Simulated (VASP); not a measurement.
# LiF (Griceite): structure and properties in VASP, part 6 of 6

Wanted: the relaxed cell of LiF (Griceite) and its properties. The start is a cell from a database of measured crystal structures.

VASP 6.6.1; r2SCAN with rVV10; plane waves and PAW (Li_sv, F).

So far. Step 14 (Volume scan with r2SCAN + rVV10 (run 7)): The pressure falls from -3.34 to -4.60 GPa. The parabola predicted -4.73 GPa, -0.13 GPa off. Step 16 (Fit for r2SCAN + rVV10): The fitted volume lies +0.91 % from the relaxed one. At a finite cutoff and mesh the minimum of the energy and the zero of the stress don't quite coincide, and the relaxation stops at a threshold. The relaxed cell has a = 3.958 Å (conventional setting).

### Step 17. Vibrations at Γ (r2SCAN + rVV10)

This step: r2SCAN with rVV10; plane waves and PAW (Li_sv, F) (VASP 6.6.1).

Zone-centre modes test whether the atoms sit at a minimum within this cell. IBRION = 6 takes the force constants from differences of forces between displaced cells, so the forces must be tight.

INCAR

```
SYSTEM = LiF
PREC = Accurate
ENCUT = 650
EDIFF = 1E-08
NELM = 100
ISMEAR = 0
SIGMA = 0.05
LREAL = .FALSE.
ALGO = Normal
METAGGA = R2SCAN
LUSE_VDW = .TRUE.
IVDW_NL = 2
BPARAM = 11.95
CPARAM = 0.0093
LASPH = .TRUE.
NBANDS = 11
LORBIT = 11
LWAVE = .FALSE.
LCHARG = .FALSE.
KPAR = 2
IBRION = 6
NFREE = 2
POTIM = 0.015
ISIF = 2
NSW = 1
```

POSCAR

```
LiF
1.0
    0.0000000000      1.9788950195      1.9788950195
    1.9788950195      0.0000000000      1.9788950195
    1.9788950195      1.9788950195      0.0000000000
Li F
1 1
Direct
    0.0000000000      0.0000000000      0.0000000000
    0.5000000000      0.5000000000      0.5000000000
```

KPOINTS

```
Automatic mesh
0
Gamma
10 10 10
0 0 0
```

PAW data sets: Li_sv and F (PBE family, release 64).

Started as:

```
> mpirun -np 2 vasp_std
```

Log:

```text
[... set-up lines as in an earlier step ...]
 entering main loop
       N       E                     dE             d eps       ncg     rms          rms(c)
Total rVV10 correction in eV:      0.2908349    10.0006423
Total rVV10 correction in eV:      0.2908349    10.0006423
[... 5 cycles as in an earlier step ...]
Total rVV10 correction in eV:      0.3047014    10.0006424
Total rVV10 correction in eV:      0.3047014    10.0006424
[... 1 cycle as in an earlier step ...]
Total rVV10 correction in eV:      0.3164587    10.0006424
Total rVV10 correction in eV:      0.3164587    10.0006424
[... 1 cycle as in an earlier step ...]
Total rVV10 correction in eV:      0.3142000    10.0006424
Total rVV10 correction in eV:      0.3142000    10.0006424
[... 1 cycle as in an earlier step ...]
Total rVV10 correction in eV:      0.3218379    10.0006424
Total rVV10 correction in eV:      0.3218379    10.0006424
[... 1 cycle as in an earlier step ...]
Total rVV10 correction in eV:      0.3216350    10.0006424
Total rVV10 correction in eV:      0.3216350    10.0006424
[... 1 cycle as in an earlier step ...]
Total rVV10 correction in eV:      0.3219423    10.0006424
Total rVV10 correction in eV:      0.3219423    10.0006424
[... 1 cycle as in an earlier step ...]
Total rVV10 correction in eV:      0.3217298    10.0006424
Total rVV10 correction in eV:      0.3217298    10.0006424
[... 1 cycle as in an earlier step ...]
Total rVV10 correction in eV:      0.3217593    10.0006424
Total rVV10 correction in eV:      0.3217593    10.0006424
[... 1 cycle as in an earlier step ...]
Total rVV10 correction in eV:      0.3217657    10.0006424
Total rVV10 correction in eV:      0.3217657    10.0006424
DAV:  14    -0.115859285231E+02    0.10231E-06   -0.12595E-07  1434   0.381E-03    0.894E-04
Total rVV10 correction in eV:      0.3217671    10.0006424
Total rVV10 correction in eV:      0.3217671    10.0006424
DAV:  15    -0.115859283129E+02    0.21017E-06   -0.98642E-08  1202   0.243E-03    0.145E-04
Total rVV10 correction in eV:      0.3217668    10.0006424
Total rVV10 correction in eV:      0.3217668    10.0006424
DAV:  16    -0.115859283131E+02   -0.16678E-09   -0.18467E-09   766   0.407E-04
Total rVV10 correction in eV:      0.3217667    10.0006424
Total rVV10 correction in eV:      0.3217667    10.0006424
Total rVV10 correction in eV:      0.3217668    10.0006424
Total rVV10 correction in eV:      0.3217668    10.0006424
   1 F= -.11585928E+02 E0= -.11585928E+02  d E =-.790590E-12
 Found     2 degrees of freedom:
 Finite differences POTIM= 0.01500 DOF=   2
 bond charge predicted
       N       E                     dE             d eps       ncg     rms          rms(c)
Total rVV10 correction in eV:      0.3217677    10.0006424
Total rVV10 correction in eV:      0.3217677    10.0006424
DAV:   1    -0.115852407499E+02    0.68756E-03   -0.11913E+00  2298   0.119E+01    0.581E-02
Total rVV10 correction in eV:      0.3217776    10.0006425
Total rVV10 correction in eV:      0.3217776    10.0006425
DAV:   2    -0.115854912773E+02   -0.25053E-03   -0.31967E-03  2552   0.538E-01    0.342E-02
Total rVV10 correction in eV:      0.3217765    10.0006425
Total rVV10 correction in eV:      0.3217765    10.0006425
DAV:   3    -0.115854954678E+02   -0.41905E-05   -0.25813E-05  2817   0.662E-02    0.453E-03
Total rVV10 correction in eV:      0.3217773    10.0006425
Total rVV10 correction in eV:      0.3217773    10.0006425
DAV:   4    -0.115854956945E+02   -0.22671E-06   -0.11531E-06  2827   0.123E-02    0.174E-03
Total rVV10 correction in eV:      0.3217781    10.0006425
Total rVV10 correction in eV:      0.3217781    10.0006425
DAV:   5    -0.115854955513E+02    0.14315E-06   -0.18709E-07  2657   0.700E-03    0.236E-04
Total rVV10 correction in eV:      0.3217781    10.0006425
Total rVV10 correction in eV:      0.3217781    10.0006425
DAV:   6    -0.115854955058E+02    0.45569E-07   -0.16847E-08  2960   0.168E-03    0.897E-05
Total rVV10 correction in eV:      0.3217782    10.0006425
Total rVV10 correction in eV:      0.3217782    10.0006425
DAV:   7    -0.115854954490E+02    0.56767E-07   -0.14533E-08  2619   0.154E-03    0.468E-05
Total rVV10 correction in eV:      0.3217782    10.0006425
Total rVV10 correction in eV:      0.3217782    10.0006425
DAV:   8    -0.115854954415E+02    0.74807E-08   -0.10057E-10  1506   0.130E-04
Total rVV10 correction in eV:      0.3217782    10.0006425
Total rVV10 correction in eV:      0.3217782    10.0006425
Total rVV10 correction in eV:      0.3217782    10.0006425
Total rVV10 correction in eV:      0.3217782    10.0006425
   2 F= -.11585495E+02 E0= -.11585495E+02  d E =-.884279E-12
[...]
3 F= -.11585495E+02 E0= -.11585495E+02  d E =-.884400E-12
[...]
4 F= -.11585670E+02 E0= -.11585670E+02  d E =-.670440E-12
 Finite differences progress:
  Degree of freedom:   2/  2
  Displacement:        1/  2
  Total:               3/  4
 bond charge predicted
       N       E                     dE             d eps       ncg     rms          rms(c)
Total rVV10 correction in eV:      0.3217296    10.0006424
Total rVV10 correction in eV:      0.3217296    10.0006424
DAV:   1    -0.115867532939E+02   -0.10832E-02   -0.52669E+00  2244   0.200E+01    0.211E-01
Total rVV10 correction in eV:      0.3217510    10.0006424
Total rVV10 correction in eV:      0.3217510    10.0006424
DAV:   2    -0.115859019504E+02    0.85134E-03   -0.66637E-02  2556   0.237E+00    0.105E-01
Total rVV10 correction in eV:      0.3217655    10.0006424
Total rVV10 correction in eV:      0.3217655    10.0006424
DAV:   3    -0.115856789203E+02    0.22303E-03   -0.73733E-04  2803   0.281E-01    0.486E-02
Total rVV10 correction in eV:      0.3217710    10.0006424
Total rVV10 correction in eV:      0.3217710    10.0006424
DAV:   4    -0.115856603826E+02    0.18538E-04   -0.28703E-04  2609   0.185E-01    0.131E-02
Total rVV10 correction in eV:      0.3217686    10.0006424
Total rVV10 correction in eV:      0.3217686    10.0006424
DAV:   5    -0.115856710289E+02   -0.10646E-04   -0.39530E-05  2635   0.600E-02    0.882E-03
Total rVV10 correction in eV:      0.3217718    10.0006424
Total rVV10 correction in eV:      0.3217718    10.0006424
DAV:   6    -0.115856702897E+02    0.73921E-06   -0.24171E-06  2837   0.232E-02    0.116E-03
Total rVV10 correction in eV:      0.3217712    10.0006424
Total rVV10 correction in eV:      0.3217712    10.0006424
DAV:   7    -0.115856702961E+02   -0.63777E-08   -0.33397E-07  2849   0.663E-03    0.736E-04
Total rVV10 correction in eV:      0.3217712    10.0006424
Total rVV10 correction in eV:      0.3217712    10.0006424
DAV:   8    -0.115856701582E+02    0.13783E-06   -0.28072E-07  2619   0.643E-03    0.401E-04
Total rVV10 correction in eV:      0.3217715    10.0006424
Total rVV10 correction in eV:      0.3217715    10.0006424
DAV:   9    -0.115856700297E+02    0.12850E-06   -0.18554E-07  2571   0.450E-03    0.280E-04
Total rVV10 correction in eV:      0.3217713    10.0006424
Total rVV10 correction in eV:      0.3217713    10.0006424
DAV:  10    -0.115856700224E+02    0.73578E-08   -0.11755E-08  2409   0.153E-03
Total rVV10 correction in eV:      0.3217713    10.0006424
Total rVV10 correction in eV:      0.3217713    10.0006424
Total rVV10 correction in eV:      0.3217713    10.0006424
Total rVV10 correction in eV:      0.3217713    10.0006424
   5 F= -.11585670E+02 E0= -.11585670E+02  d E =-.669343E-12
 Finite differences progress:
  Degree of freedom:   2/  2
  Displacement:        2/  2
  Total:               4/  4
```

The job ended after 95 s (2 MPI ranks of Intel Xeon 6975P-C (Granite Rapids), shared host; peak memory 0.44 GiB).

Parts of OUTCAR (step 17):

```text
   NELECT =      10.0000    total number of electrons

 E-fermi :  -1.1038

 k-point     1 :       0.0000    0.0000    0.0000
  band No.  band energies     occupation
      1     -43.2357      2.00000
      2     -22.5666      2.00000
      3      -1.3241      2.00000
      4      -1.3238      2.00000
      5      -1.3238      2.00000
      6       9.4043      0.00000
      7      24.6298      0.00000
      8      24.6298      0.00000
      9      24.6419      0.00000
     10      25.4555      0.00000
    ...

  Total       -0.0031600     -0.0061393     -0.0061393     -0.0000000     -0.0000000      0.0000000
  in kB       -0.3266627     -0.6346414     -0.6346414     -0.0000000     -0.0000000      0.0000000
  external PRESSURE =      -0.5319818 kB  Pullay stress =       0.0000000 kB

 POSITION                                       TOTAL-FORCE (eV/Angst)
 -----------------------------------------------------------------------------------
      0.00000      0.00000      0.00000        -0.039472      0.000000      0.000000
      1.96390      1.97890      1.97890         0.039472      0.000000      0.000000
 -----------------------------------------------------------------------------------
    total drift:                               -0.010715      0.000000      0.000000

  FREE ENERGIE OF THE ION-ELECTRON SYSTEM (eV)
  ---------------------------------------------------
  free  energy   TOTEN  =       -11.5856700224 eV

  energy  without entropy=      -11.5856700224  energy(sigma->0) =      -11.58567002

 Eigenvectors and eigenvalues of the dynamical matrix
 ----------------------------------------------------

   1 f  =   10.773201 THz    67.690020 2PiTHz  359.355313 cm-1    44.554360 meV
             X         Y         Z           dx          dy          dz
      0.000000  0.000000  0.000000     0.841683    0.000000    0.000000
      1.978895  1.978895  1.978895    -0.539973    0.000000    0.000000

   2 f  =   10.773201 THz    67.690020 2PiTHz  359.355313 cm-1    44.554360 meV
             X         Y         Z           dx          dy          dz
      0.000000  0.000000  0.000000     0.000000   -0.595159   -0.595159
      1.978895  1.978895  1.978895    -0.000000    0.381818    0.381818

   3 f  =   10.773201 THz    67.690020 2PiTHz  359.355313 cm-1    44.554360 meV
             X         Y         Z           dx          dy          dz
      0.000000  0.000000  0.000000     0.000000   -0.595159    0.595159
      1.978895  1.978895  1.978895    -0.000000    0.381818   -0.381818

   4 f/i=    0.264326 THz     1.660812 2PiTHz    8.816983 cm-1     1.093166 meV
             X         Y         Z           dx          dy          dz
      0.000000  0.000000  0.000000    -0.346168    0.341179   -0.235234
      1.978895  1.978895  1.978895    -0.539590    0.531813   -0.366671

   5 f/i=    0.264326 THz     1.660812 2PiTHz    8.816983 cm-1     1.093166 meV
             X         Y         Z           dx          dy          dz
      0.000000  0.000000  0.000000     0.410187    0.238427   -0.257817
      1.978895  1.978895  1.978895     0.639379    0.371649   -0.401872

   6 f/i=    0.264326 THz     1.660812 2PiTHz    8.816983 cm-1     1.093166 meV
             X         Y         Z           dx          dy          dz
      0.000000  0.000000  0.000000    -0.059032   -0.343976   -0.412027
      1.978895  1.978895  1.978895    -0.092016   -0.536173   -0.642247

 ELASTIC MODULI CONTR FROM IONIC RELAXATION (kBar)
 Direction    XX          YY          ZZ          XY          YZ          ZX
 --------------------------------------------------------------------------------
 XX           0.0000      0.0000      0.0000      0.0000      0.0000      0.0000
 YY           0.0000      0.0000      0.0000      0.0000      0.0000      0.0000
 ZZ           0.0000      0.0000      0.0000      0.0000      0.0000      0.0000
 XY           0.0000      0.0000      0.0000      0.0000      0.0000      0.0000
 YZ           0.0000      0.0000      0.0000      0.0000      0.0000      0.0000
 ZX           0.0000      0.0000      0.0000      0.0000      0.0000      0.0000
 --------------------------------------------------------------------------------

[... 9 parts as in an earlier step ...]

[... 8 further parts left out ...]
```

CONTCAR:

```
LiF
   1.00000000000000
     0.0000000000000000    1.9788950194999999    1.9788950194999999
     1.9788950194999999    0.0000000000000000    1.9788950194999999
     1.9788950194999999    1.9788950194999999    0.0000000000000000
  Li              F
     1     1
Direct
     0.0000000000000000    0.0000000000000000    0.0000000000000000
     0.5037899938733965    0.4962100061266034    0.4962100061266033
```

The last energy, forces, stress and levels in OUTCAR belong to the last displaced cell, not to the cell of POSCAR.

This step gave:

- pressure of the cell: -0.06117 GPa
- largest force of the cell: 0 eV/Å

Transverse limit, no LO-TO splitting. The modes at Γ (shares of kinetic energy by element, %) (negative means imaginary):

```
mode  frequency (cm⁻¹)  symmetry  Li %  F %
   1              -8.8  acoustic    29   71
   2              -8.8  acoustic    29   71
   3              -8.8  acoustic    29   71
   4             359.4       T1u    71   29
   5             359.4       T1u    71   29
   6             359.4       T1u    71   29
```

Displacements in mode 4 (359.4 cm⁻¹), the largest set to 1:
```
Li1  0.00 -1.00  1.00
F2   0.00  0.39 -0.39
```

The three acoustic modes lie within 8.8 cm⁻¹ of zero, and all others are real. By the characters of their eigenvectors the optical modes sort into (cm⁻¹) infrared active: T1u 359.

### Step 18. Outcome

| Quantity | Value |
| --- | --- |
| relaxed volume | 7.749 Å³/atom |
| relaxed conventional cell a, b, c | 3.958, 3.958, 3.958 Å |
| space group after relaxing, within 0.02 Å | Fm-3m (No. 225) |
| band gap | 10.7 eV, direct |
| gap among the points of the DOS mesh alone, an upper bound | 10.7 eV |
| strongest peak of ε2, mean over directions | 21.6 eV |
| ε1 at zero frequency, no local fields, mean | 1.95 |
| bulk modulus from the fit | 87.4 GPa |
| volume from the fit | 7.82 Å³/atom |
| highest zone-centre mode | 359 cm⁻¹ |

**Reading.** With r2SCAN + rVV10, LiF (Griceite) relaxes to 7.749 Å³/atom in space group Fm-3m (held by the symmetry of the run), has a direct gap of 10.7 eV and has a bulk modulus of 87.4 GPa. Against the listed cell the volume lies -5.1 %. Band structure (r2SCAN + rVV10): The path shows a direct gap of 10.73 eV (valence top at Γ, conduction bottom at Γ). Vibrations at Γ (r2SCAN + rVV10): The highest mode in this list at Γ, 359.4 cm⁻¹, is mostly motion of Li (71 % of the kinetic energy). Semilocal functionals usually underestimate gaps. Modes at Γ alone can't show that the crystal is stable at other wave vectors, and the LO-TO splitting is not included. No search among competing phases was made, and a listed structure need not be the one stable at ambient conditions. All values are for a static lattice at zero temperature.

[Lines on the potential files, build, host, timing and source positions are cut from VASP's logs without a mark.]

[Logs are printed without paths, hosts, clocks, repeated set-up lines and the standing remarks that a program may print on its own settings, such as how far it seeks lower states.]

[Hosts, paths, dates, database ids (printed as entryN), source tags and the programs' standing remarks are cut or masked in the printed files.]

[A measured line is paired with the nearest computed mode of its activity, which favours agreement.]

[In band tables of VASP the shares of atoms and orbitals are scaled to a sum of 1 inside the atoms' spheres.]
